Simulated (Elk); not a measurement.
# Double counting and the size of U in GdB

One order of GdB is run under several DFT+U schemes. What changes?

Main program and level: Elk 11.2.3 (patched build); PBEsol; all-electron APW+lo, Dirac cores, scalar-relativistic bands with second-variational spin-orbit coupling.

## 1. Set-up

It takes space group Fm-3m (No. 225, cubic). Conventional cell: a = 5.014 Å, b = 5.014 Å, c = 5.014 Å, α = 90.00°, β = 90.00°, γ = 90.00°. Nearest to Gd lie 6 B at 2.51 Å. B has 6 Gd at 2.51 Å nearest. invented: EuN (Fm-3m) with B for N, Gd for Eu. Farther neighbours are not listed.

The cell is a made-up one and need not be a known phase.

## 2. No U

The run without a Hubbard term is the reference.

Moments are seeded by fields in the spheres (the last three columns under atoms), set against the wanted direction and reduced each loop.

The input, elk.in:

```
tasks
  0
  15

xctype
  22

rgkmax
  7.0

nempty
  12

swidth
  0.005

reducebf
  0.6

epsengy
  1e-05

maxscl
  100

lmaxi
  3

spinorb
  .true.

cmagz
  .true.

spinpol
  .true.

sppath
  './'

avec
  0.00000000000 4.73780795609 4.73780795609
  4.73780795609 0.00000000000 4.73780795609
  4.73780795609 4.73780795609 0.00000000000

atoms
  2
  'Gd.in'
  1
  0.0000000000 0.0000000000 0.0000000000   0.000000 0.000000 -0.500000
  'B.in'
  1
  0.5000000000 0.5000000000 0.5000000000   0.000000 0.000000 0.000000

ngridk
  8 8 8
```

The run is started by

```sh
OMP_NUM_THREADS=4 elk
```

Numbers of over 12 decimals in the logs are rounded to 6 here.

Log:

```text
Warning(chksvso): spin-orbit splittings by the second variation are low [figures from our tests cut]: local-orbitals by j (lorbdm 7 and 8, zora) mend levels alone

--- INFO.OUT ---
┌─────────────────────────┐
│ Elk code version 11.2.3 │
└─────────────────────────┘

All units are atomic (Hartree, Bohr, etc.)

┌─────────────────────────────────────────────────┐
│ Ground-state run starting from atomic densities │
└─────────────────────────────────────────────────┘

Lattice vectors :
   0.000000000       4.737807956       4.737807956
   4.737807956       0.000000000       4.737807956
   4.737807956       4.737807956       0.000000000

Species : 1 (Gd)
 parameters loaded from : Gd.in
 name : gadolinium
 nuclear charge    :   -64.00000000
 electronic charge :    64.00000000
 atomic mass :    286649.2145
 muffin-tin radius :    2.800000000
 number of radial points in muffin-tin :   1393
 inner part over the whole radius :   0.9992705866E-02
 number on inner part of muffin-tin    :    998
 approximate nuclear radius :   0.9600684756E-04
 number of mesh points to nuclear radius :    511
 atomic positions (lattice), magnetic fields (Cartesian) :
  1 :   0.00000000  0.00000000  0.00000000    0.00000000  0.00000000 -0.50000000

Species : 2 (B)
 parameters loaded from : B.in
 name : boron
 nuclear charge    :   -5.000000000
 electronic charge :    5.000000000
 atomic mass :    19707.24742
 muffin-tin radius :    1.800000000
 number of radial points in muffin-tin :    593
 inner part over the whole radius :   0.9957276294E-02
 number on inner part of muffin-tin    :    405
 approximate nuclear radius :   0.4534157419E-04
 number of mesh points to nuclear radius :    161
 atomic positions (lattice), magnetic fields (Cartesian) :
  1 :   0.50000000  0.50000000  0.50000000    0.00000000  0.00000000  0.00000000

Total number of atoms per unit cell :    2
Total muffin-tin volume :    116.3813470
 ratio of muffin-tin to unit cell volume :   0.5471684216

Spin treatment :
 spin-polarised
 spin-orbit coupling
 global magnetic field (Cartesian) :    0.000000000       0.000000000       0.000000000
 collinear magnetisation in z-direction

Number of Bravais lattice symmetries :   48
Number of crystal symmetries         :    8
Crystal has inversion symmetry
Real symmetric eigensolver will be used

k-point grid :      8     8     8
k-point offset :    0.000000000       0.000000000       0.000000000
k-point set is reduced with full crystal symmetry group
Total number of k-points :       78

Muffin-tin radius times maximum |G+k| :    7.000000000
 using average radius
Maximum |G+k| for APW functions       :    3.043478261
Maximum (1/2)|G+k|²                   :    4.631379962
Maximum |G| for potential and density :    12.00000000
Constant for pseudocharge density :    8
 order of it for each species :   15  15
 order of it for pair densities of each species (exact exchange by exxq0 0: 15) :   14   4
Radial integration step length :    1

G-vector grid sizes :     27    27    27
Number of G-vectors :     6183

Maximum angular momentum used for
 APW functions            :    8
 outer part of muffin-tin :    6
 inner part of muffin-tin :    3

Number of empty states         :     24
Total number of valence states :     70
Total number of core states    :     48

Third-order local-orbitals added for an l without core states : T
Total number of local-orbitals :     41

Exchange-correlation functional :     22     0     0
 PBEsol, Phys. Rev. Lett. 100, 136406 (2008)
 gradient requirement :    1
 generalised gradient approximation (GGA)

Smearing type :    3
 Fermi-Dirac
Smearing width :   0.5000000000E-02
Effective electronic temperature (K) :    1578.875124

Mixing type :    3
 Broyden mixing, J. Phys. A: Math. Gen. 17, L317 (1984)

Kohn-Sham potential initialised from atomic data

┌──────────────────────────────┐
│ Self-consistent loop started │
└──────────────────────────────┘

┌─────────────────┐
│ Loop number : 1 │
└─────────────────┘

Energies :
 Fermi                       :     0.164591
 sum of occupied eigenvalues :     -6955.6104824768
 electron kinetic            :      12314.736927872
 core electron kinetic       :      12104.645357757
 Coulomb                     :     -23366.258371217
 Coulomb potential           :     -18949.181415516
 nuclear-nuclear             :     -1033.7927218330
 electron-nuclear            :     -25736.099732804
 Hartree                     :      3403.6340834207
 Madelung                    :     -13891.667663458
 xc potential                :     -320.60572553571
 xc effective B-field        :    -0.630795
 external B-field            :      0.000000
 exchange                    :     -245.85999615414
 correlation                 :     -4.300208
 electron entropic           :    -0.63633993235573E-02
 total energy                :     -11301.688010916
 (external B-field energy excluded from total)

Density of states at Fermi energy :    79.32613278
 (states/Hartree/unit cell)

Estimated indirect band gap :   0.6933842655E-03
 from k-point 34 to k-point 21
Estimated direct band gap   :   0.5111812173E-02
 at k-point 3

Charges :
 core                        :    48.00000000
 valence                     :    21.00000000
 interstitial                :    2.617775762
 muffin-tins (core leakage)
  species : 1 (Gd)
   atom 1                    :    62.21023159     (  0.1069411706E-04)
  species : 2 (B)
   atom 1                    :    4.171992650     (  0.6984453911E-04)
 total in muffin-tins        :    66.38222424
 total calculated charge     :    69.00021408
 total charge                :    69.00000000
 error                       :   0.2140793255E-03

Moments :
 interstitial                :   0.2245038586
 muffin-tins
  species : 1 (Gd)
   atom 1                    :    6.923593159
  species : 2 (B)
   atom 1                    :   0.6090928779E-01
 total in muffin-tins        :    6.984502447
 total moment                :    7.209006305

[... earlier loops left out ...]

┌──────────────────┐
│ Loop number : 26 │
└──────────────────┘

Energies :
 Fermi                       :     0.307737
 sum of occupied eigenvalues :     -6949.6280931115
 electron kinetic            :      12320.974263856
 core electron kinetic       :      12105.730055974
 Coulomb                     :     -23371.898480917
 Coulomb potential           :     -18940.963392570
 nuclear-nuclear             :     -1033.7927218330
 electron-nuclear            :     -25755.682447583
 Hartree                     :      3417.5766884986
 Madelung                    :     -13901.416784632
 xc potential                :     -328.96752218780
 xc effective B-field        :    -0.671442
 external B-field            :      0.000000
 exchange                    :     -246.18840181353
 correlation                 :     -4.307826
 electron entropic           :    -0.52950867841672E-02
 total energy                :     -11301.425739522
 (external B-field energy excluded from total)

Density of states at Fermi energy :    64.99895184
 (states/Hartree/unit cell)

Estimated indirect band gap :   0.9823959109E-03
 from k-point 77 to k-point 72
Estimated direct band gap   :   0.7058424086E-02
 at k-point 44

Charges :
 core                        :    48.00000000
 valence                     :    21.00000000
 interstitial                :    2.620829090
 muffin-tins (core leakage)
  species : 1 (Gd)
   atom 1                    :    62.52446125     (  0.1019179817E-04)
  species : 2 (B)
   atom 1                    :    3.854709656     (  0.7105146133E-04)
 total in muffin-tins        :    66.37917091
 total calculated charge     :    69.00027638
 total charge                :    69.00000000
 error                       :   0.2763788949E-03

Moments :
 interstitial                :   0.4468763288
 muffin-tins
  species : 1 (Gd)
   atom 1                    :    7.234091818
  species : 2 (B)
   atom 1                    :   0.2008942619
 total in muffin-tins        :    7.434986080
 total moment                :    7.881862408

┌──────────────────────────────┐
│ Self-consistent loop stopped │
└──────────────────────────────┘

Wrote STATE.OUT
```

The job ended after 2.2 min (4 threads of Arm Neoverse V1, shared host; peak memory 0.34 GiB).

Read from the output:

- density of states at the Fermi level: 2.389 states/eV/cell
- moment between the spheres: 0.4469 μB
- magnetization: 7.882 μB
- final state: ferromagnetic
- largest moment: 7.234 μB

After 26 cycles the largest moment stands at 7.23 μB.

Orbital moment <L> in the sphere by atom:

```tsv
atom	x (μB)	y (μB)	z (μB)	size
Gd1	0.0000	0.0000	0.0276	0.0276
B2	0.0000	0.0000	-0.0125	0.0125
```

## 3. U = 6.00 eV, J = 0.70 eV on Gd f (fully localised)

Fully localised double counting pushes orbitals towards full or empty, which suits localised shells.

Edit elk.in of step 2 so:

```diff
@@ -37,2 +37,5 @@
 
+tmwrite
+  .true.
+
 sppath
@@ -56 +59,5 @@
   8 8 8
+
+dft+u
+  1 1
+  1 3 0.220496 0.025725
```

The run is started by

```sh
OMP_NUM_THREADS=4 elk
```

Log:

```text
Warning(gndstate): forces or DFT+U at lmaxo under 8 : 6
  [figures from our tests cut]: type lmaxo 8 and lmaxapw 10
Warning(chksvso): spin-orbit splittings by the second variation are low [figures from our tests cut]: local-orbitals by j (lorbdm 7 and 8, zora) mend levels alone

--- INFO.OUT ---
┌─────────────────────────┐
│ Elk code version 11.2.3 │
└─────────────────────────┘

All units are atomic (Hartree, Bohr, etc.)

┌─────────────────────────────────────────────────┐
│ Ground-state run starting from atomic densities │
└─────────────────────────────────────────────────┘

Lattice vectors :
   0.000000000       4.737807956       4.737807956
   4.737807956       0.000000000       4.737807956
   4.737807956       4.737807956       0.000000000

Species : 1 (Gd)
 muffin-tin radius :    2.800000000
 atomic positions (lattice), magnetic fields (Cartesian) :
  1 :   0.00000000  0.00000000  0.00000000    0.00000000  0.00000000 -0.50000000

Species : 2 (B)
 muffin-tin radius :    1.800000000
 atomic positions (lattice), magnetic fields (Cartesian) :
  1 :   0.50000000  0.50000000  0.50000000    0.00000000  0.00000000  0.00000000

Total number of atoms per unit cell :    2
Total muffin-tin volume :    116.3813470
 ratio of muffin-tin to unit cell volume :   0.5471684216

Spin treatment :
 spin-polarised
 spin-orbit coupling
 global magnetic field (Cartesian) :    0.000000000       0.000000000       0.000000000
 collinear magnetisation in z-direction

Number of Bravais lattice symmetries :   48
Number of crystal symmetries         :    8
Crystal has inversion symmetry
Real symmetric eigensolver will be used

k-point grid :      8     8     8
k-point offset :    0.000000000       0.000000000       0.000000000
k-point set is reduced with full crystal symmetry group
Total number of k-points :       78

Muffin-tin radius times maximum |G+k| :    7.000000000
 using average radius
Maximum |G+k| for APW functions       :    3.043478261
Maximum (1/2)|G+k|²                   :    4.631379962
Maximum |G| for potential and density :    12.00000000
Constant for pseudocharge density :    8
 order of it for each species :   15  15
 order of it for pair densities of each species (exact exchange by exxq0 0: 15) :   14   4
Radial integration step length :    1

G-vector grid sizes :     27    27    27
Number of G-vectors :     6183

Maximum angular momentum used for
 APW functions            :    8
 outer part of muffin-tin :    6

Number of empty states         :     24
Total number of valence states :     70
Total number of core states    :     48

Third-order local-orbitals added for an l without core states : T
Total number of local-orbitals :     41

Exchange-correlation functional :     22     0     0
 PBEsol, Phys. Rev. Lett. 100, 136406 (2008)
 gradient requirement :    1
 generalised gradient approximation (GGA)

DFT+U calculation
 fully localised limit (FLL)
 see Phys. Rev. B 52, R5467 (1995)
 species : 1 (Gd), l = 3, U =   0.22049600, J =   0.02572500

Smearing type :    3
 Fermi-Dirac
Smearing width :   0.5000000000E-02
Effective electronic temperature (K) :    1578.875124

Mixing type :    3
 Broyden mixing, J. Phys. A: Math. Gen. 17, L317 (1984)

Kohn-Sham potential initialised from atomic data

┌──────────────────────────────┐
│ Self-consistent loop started │
└──────────────────────────────┘

[... earlier loops left out ...]

┌──────────────────┐
│ Loop number : 27 │
└──────────────────┘

Energies :
 Fermi                       :     0.310971
 sum of occupied eigenvalues :     -6950.2535168826
 electron kinetic            :      12320.367853038
 core electron kinetic       :      12105.662365274
 Coulomb                     :     -23371.956069303
 Coulomb potential           :     -18940.969385384
 nuclear-nuclear             :     -1033.7927218330
 electron-nuclear            :     -25755.769621609
 Hartree                     :      3417.6062741391
 Madelung                    :     -13901.471376611
 xc potential                :     -328.96546266354
 xc effective B-field        :    -0.686521
 external B-field            :      0.000000
 exchange                    :     -246.19919300033
 correlation                 :     -4.306641
 DFT+U                       :     0.680259
 electron entropic           :    -0.44699246578229E-02
 total energy                :     -11301.418261062
 (external B-field energy excluded from total)

Density of states at Fermi energy :    55.24977338
 (states/Hartree/unit cell)

Estimated indirect band gap :   0.3686585305E-03
 from k-point 36 to k-point 16
Estimated direct band gap   :   0.4551021747E-02
 at k-point 44

Charges :
 core                        :    48.00000000
 valence                     :    21.00000000
 interstitial                :    2.625827820
 muffin-tins (core leakage)
  species : 1 (Gd)
   atom 1                    :    62.51661132     (  0.1020122107E-04)
  species : 2 (B)
   atom 1                    :    3.857560862     (  0.7109201526E-04)
 total in muffin-tins        :    66.37417218
 total calculated charge     :    69.00028159
 total charge                :    69.00000000
 error                       :   0.2815946430E-03

Moments :
 interstitial                :   0.5053577381
 muffin-tins
  species : 1 (Gd)
   atom 1                    :    7.322622307
  species : 2 (B)
   atom 1                    :   0.2745392426
 total in muffin-tins        :    7.597161550
 total moment                :    8.102519288

┌──────────────────────────────┐
│ Self-consistent loop stopped │
└──────────────────────────────┘

Warning : forces or DFT+U at lmaxo under 8 : 6

Wrote STATE.OUT
```

Elapsed: 2.4 min, on 4 threads; peak memory 0.28 GiB; 9.1 min of CPU time.

Read from the output:

```yaml
density_of_states_at_the_fermi_level: 2.030 states/eV/cell
moment_between_the_spheres: 0.5054 μB
magnetization: 8.103 μB
final_state: ferromagnetic
largest_moment: 7.323 μB
```

The largest spin moment is +0.09 μB from that of the first run.

Orbital moment <L> in the sphere by atom:

```tsv
atom	x (μB)	y (μB)	z (μB)	size
Gd1	0.0000	0.0000	0.0419	0.0419
B2	0.0000	0.0000	-0.0117	0.0117
```

FDU.OUT:

```text

   1   3 : species, l
  0.2204960000     : F^(0)
  0.3066305592     : F^(2)
  0.2048746403     : F^(4)
  0.1515739209     : F^(6)
  0.2204960000     : U
  0.2572500000E-01 : J
```

In eV, for the first corrected species: U = 6.00, J = 0.70.

Tensor moments of the density matrix of the first corrected atom (TENSMOM.OUT, the program's normalisation), largest first:

```tsv
k	p	r	magnitude	energy (Ha)
0	0	0	7.012	-5.8e-4
0	1	1	6.829	-0.324
1	1	0	0.9988	-0.00932
1	1	2	0.6865	-0.00440
2	1	3	0.09508	-7.8e-5
2	1	1	0.04517	-1.8e-5
4	0	4	0.02764	-3.9e-6
1	0	1	0.02467	-5.7e-6
6	0	6	0.01216	-1.2e-6
3	1	4	0.01137	-9.0e-7
```

Here k is the rank of the orbital part, p = 1 marks spin, 000 is the shell's charge, 011 its spin, 101 its orbital moment and 110 the spin–orbit term.

## 4. U = 9.00 eV, J = 0.70 eV on Gd f (fully localised)

The same form with other values shows how far the result hangs on them.

Edit elk.in of step 3 so:

```diff
@@ -62,2 +62,2 @@
   1 1
-  1 3 0.220496 0.025725
+  1 3 0.330744 0.025725
```

The run is started by

```sh
OMP_NUM_THREADS=4 elk
```

Log:

```text
Warning(gndstate): forces or DFT+U at lmaxo under 8 : 6
  [figures from our tests cut]: type lmaxo 8 and lmaxapw 10
Warning(chksvso): spin-orbit splittings by the second variation are low [figures from our tests cut]: local-orbitals by j (lorbdm 7 and 8, zora) mend levels alone

--- INFO.OUT ---
┌─────────────────────────┐
│ Elk code version 11.2.3 │
└─────────────────────────┘

All units are atomic (Hartree, Bohr, etc.)

┌─────────────────────────────────────────────────┐
│ Ground-state run starting from atomic densities │
[...]
total in muffin-tins        :    66.37490484
 total calculated charge     :    69.00027672
 total charge                :    69.00000000
 error                       :   0.2767196547E-03

Moments :
 interstitial                :   0.5301584976
 muffin-tins
  species : 1 (Gd)
   atom 1                    :    7.356590480
  species : 2 (B)
   atom 1                    :   0.3032295596
 total in muffin-tins        :    7.659820040
 total moment                :    8.189978537

┌──────────────────────────────┐
│ Self-consistent loop stopped │
└──────────────────────────────┘

Warning : forces or DFT+U at lmaxo under 8 : 6

Wrote STATE.OUT

[key lines of the parts left out:]
total energy                :     -11301.415225244
```

Run time: 2.4 min. Hardware: 4 threads; peak memory 0.28 GiB; 9.2 min of CPU time.

Numbers from this step:

```yaml
density_of_states_at_the_fermi_level: 1.932 states/eV/cell
moment_between_the_spheres: 0.5302 μB
magnetization: 8.190 μB
final_state: ferromagnetic
largest_moment: 7.357 μB
```

The largest spin moment is +0.12 μB from that of the first run.

## 5. U = 3.00 eV, J = 0.70 eV on Gd f (fully localised)

The same form with other values shows how far the result hangs on them.

Edit elk.in of step 4 so:

```diff
@@ -62,2 +62,2 @@
   1 1
-  1 3 0.330744 0.025725
+  1 3 0.110248 0.025725
```

The run is started by

```sh
OMP_NUM_THREADS=4 elk
```

Log:

```text
Warning(gndstate): forces or DFT+U at lmaxo under 8 : 6
  [figures from our tests cut]: type lmaxo 8 and lmaxapw 10
Warning(chksvso): spin-orbit splittings by the second variation are low [figures from our tests cut]: local-orbitals by j (lorbdm 7 and 8, zora) mend levels alone

--- INFO.OUT ---
┌─────────────────────────┐
│ Elk code version 11.2.3 │
└─────────────────────────┘

All units are atomic (Hartree, Bohr, etc.)

┌─────────────────────────────────────────────────┐
│ Ground-state run starting from atomic densities │
[...]
total in muffin-tins        :    66.37440694
 total calculated charge     :    69.00028439
 total charge                :    69.00000000
 error                       :   0.2843883579E-03

Moments :
 interstitial                :   0.4752741136
 muffin-tins
  species : 1 (Gd)
   atom 1                    :    7.264656616
  species : 2 (B)
   atom 1                    :   0.2386465184
 total in muffin-tins        :    7.503303135
 total moment                :    7.978577248

┌──────────────────────────────┐
│ Self-consistent loop stopped │
└──────────────────────────────┘

Warning : forces or DFT+U at lmaxo under 8 : 6

Wrote STATE.OUT

[key lines of the parts left out:]
total energy                :     -11301.422731719
```

It took 2.8 min on 4 threads; peak memory 0.34 GiB.

Read from the output:

| Quantity | Value |
| --- | --- |
| density of states at the Fermi level | 2.167 states/eV/cell |
| moment between the spheres | 0.4753 μB |
| magnetization | 7.979 μB |
| final state | ferromagnetic |
| largest moment | 7.265 μB |

The largest spin moment is +0.03 μB from that of the first run.

(Part 1 of 2 ends here.)

[Logs and program files are shortened in this print: banners, set-up blocks, solver, clock and traceback lines can be left out without a mark of their own.]

[Logs are printed without paths, hosts, clocks, repeated set-up lines and the standing remarks that a program may print on its own settings, such as how far it seeks lower states.]

[Hosts, paths, dates, database ids (printed as entryN), source tags and the programs' standing remarks are cut or masked in the printed files.]

[Where a cell is said to come from a database of computed structures, the database is the Materials Project.]
